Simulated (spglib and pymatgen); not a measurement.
**Sr$_{2}$ScTaO$_{6}$: a form to analyse**

Space group P2₁/c (No. 14); a = 5.7348 Å, b = 5.7619 Å, c = 9.9447 Å, α = 90.00°, β = 125.20°, γ = 90.00°

| atom | site | symmetry | x | y | z |
|---|---|---|---|---|---|
| Sr | 4e | 1 | 0.2531 | 0.4757 | 0.2487 |
| Sc | 2a | -1 | 0.0000 | 0.0000 | 0.0000 |
| Ta | 2d | -1 | 0.5000 | 0.0000 | 0.5000 |
| O | 4e | 1 | 0.1981 | 0.0116 | 0.2568 |
| O | 4e | 1 | 0.2568 | 0.7130 | 0.0301 |
| O | 4e | 1 | 0.3186 | 0.2268 | 0.0315 |

**Question.** List the spots of the zero-order Laue zone for the beam along [011].

**Answer.** one of each Friedel pair, out to 0.70 1/Å (kinematic intensities, thin crystal, no double diffraction; above 0.5 % of the strongest):

| hkl | g (1/Å) | d (Å) | I (%) |
|---|---|---|---|
| 0 1 -1 | 0.213 | 4.700 | 4.0 |
| 100 | 0.213 | 4.686 | 4.4 |
| 1 1 -1 | 0.246 | 4.065 | 2.2 |
| 1 -1 1 | 0.348 | 2.874 | 76 |
| 1 2 -2 | 0.407 | 2.454 | 4.6 |
| 0 2 -2 | 0.426 | 2.350 | 8.0 |
| 200 | 0.427 | 2.343 | 7.2 |
| 2 2 -2 | 0.492 | 2.032 | 100 |
| 2 -1 1 | 0.537 | 1.864 | 3.2 |
| 1 3 -3 | 0.602 | 1.662 | 27 |
| 3 1 -1 | 0.604 | 1.657 | 33 |
| 0 3 -3 | 0.638 | 1.567 | 0.6 |
| 2 3 -3 | 0.639 | 1.566 | 4.0 |
| 3 2 -2 | 0.640 | 1.563 | 1.0 |
| 300 | 0.640 | 1.562 | 0.5 |
| 2 -2 2 | 0.696 | 1.437 | 45 |

Coordinates from mp-1208776 of the Materials Project (computed, not measured). By spglib and pymatgen, symprec 0.01 Å.
